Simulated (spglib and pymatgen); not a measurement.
TiTlWO₅F: one structure

The cell below is in an arbitrary setting: basis, origin, orientation and order of atoms are not standard.

```cif
data_F2O10Ti2Tl2W2
_chemical_formula_sum 'F2 O10 Ti2 Tl2 W2'
_space_group_name_H-M_alt 'P 1'
_space_group_IT_number 1
_cell_length_a 7.33644
_cell_length_b 12.68894
_cell_length_c 10.25161
_cell_angle_alpha 36.107
_cell_angle_beta 45.679
_cell_angle_gamma 74.683
loop_
_space_group_symop_operation_xyz
  'x, y, z'
loop_
_atom_site_label
_atom_site_type_symbol
_atom_site_fract_x
_atom_site_fract_y
_atom_site_fract_z
_atom_site_occupancy
F1 F 0.90581 0.17781 0.02972 1
F2 F 0.90581 0.67781 0.39254 1
O1 O 0.90581 0.17935 0.64322 1
O2 O 0.27657 0.68091 0.39991 1
O3 O 0.53505 0.81015 0.38691 1
O4 O 0.27403 0.54593 0.28676 1
O5 O 0.90581 0.67935 0.77596 1
O6 O 0.27657 0.18091 0.64539 1
O7 O 0.53759 0.67771 0.76748 1
O8 O 0.53505 0.31015 0.14143 1
O9 O 0.53759 0.17771 0.02320 1
O10 O 0.27403 0.04593 0.03104 1
Ti1 Ti 0.90581 0.43549 0.71865 1
Ti2 Ti 0.90581 0.93549 0.18825 1
Tl1 Tl 0.90581 0.77851 0.96433 1
Tl2 Tl 0.90581 0.27851 0.25653 1
W1 W 0.40581 0.44920 0.18974 1
W2 W 0.40581 0.94920 0.18974 1
```

Task: Determine the space group and list the independent atoms.

Result: Orthorhombic, point group mm2, Pearson symbol oI36; the primitive cell holds 18 atoms. Sites, in one of the equivalent choices of origin:

Space group Ima2 (No. 46); a = 7.368 Å, b = 10.252 Å, c = 7.478 Å, α = β = γ = 90.00°

```json
[
 {"atom": "Ti", "site": "4b", "symmetry": "m..", "x": "0.2500", "y": "0.7348", "z": "0.2506"},
 {"atom": "Tl", "site": "4b", "symmetry": "m..", "x": "0.2500", "y": "0.3539", "z": "0.4076"},
 {"atom": "W", "site": "4a", "symmetry": "..2", "x": "0.0000", "y": "0.0000", "z": "0.4869"},
 {"atom": "O", "site": "8c", "symmetry": "1", "x": "0.5659", "y": "0.1279", "z": "0.3243"},
 {"atom": "O", "site": "4b", "symmetry": "m..", "x": "0.2500", "y": "0.4336", "z": "0.0068"},
 {"atom": "O", "site": "8c", "symmetry": "1", "x": "0.0646", "y": "0.6227", "z": "0.1906"},
 {"atom": "F", "site": "4b", "symmetry": "m..", "x": "0.7500", "y": "0.1814", "z": "0.0083"}
]
```

The structure is the DFT-relaxed one (GGA, GGA+U or r2SCAN) of Materials Project entry mp-690560. Analysis: spglib and pymatgen, 0.01 Å.
